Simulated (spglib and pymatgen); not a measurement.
# MgBiF₆ in R-3

Space group R-3, hexagonal axes (No. 148); a = 5.2275 Å, b = 5.2275 Å, c = 14.3722 Å, α = 90.00°, β = 90.00°, γ = 120.00°

```tsv
atom	site	symmetry	x	y	z
Mg	3b	-3.	0.0000	0.0000	0.5000
Bi	3a	-3.	0.0000	0.0000	0.0000
F	18f	1	0.0327	0.3494	0.0866
```

Question: What layers does a cut along (012) meet, and what is the surface unit cell?

Answer: Surface mesh 5.228 Å × 5.662 Å, angle 90.0°, area 29.60 Å². The stacking repeats (up to a lateral shift) every 3.830 Å. Layers (atoms within 0.1 Å grouped), per mesh:

| layer | height (Å) | atoms | gap to next (Å) |
|---|---|---|---|
| 1 | 0.00 | F | 0.17 |
| 2 | 0.17 | F | 1.28 |
| 3 | 1.46 | F2 | 0.54 |
| 4 | 2.00 | Bi Mg | 0.54 |
| 5 | 2.55 | F2 | 1.28 |

The structure is the DFT-relaxed one (GGA, GGA+U or r2SCAN) of Materials Project entry mp-1383723. By spglib and pymatgen, symprec 0.01 Å.
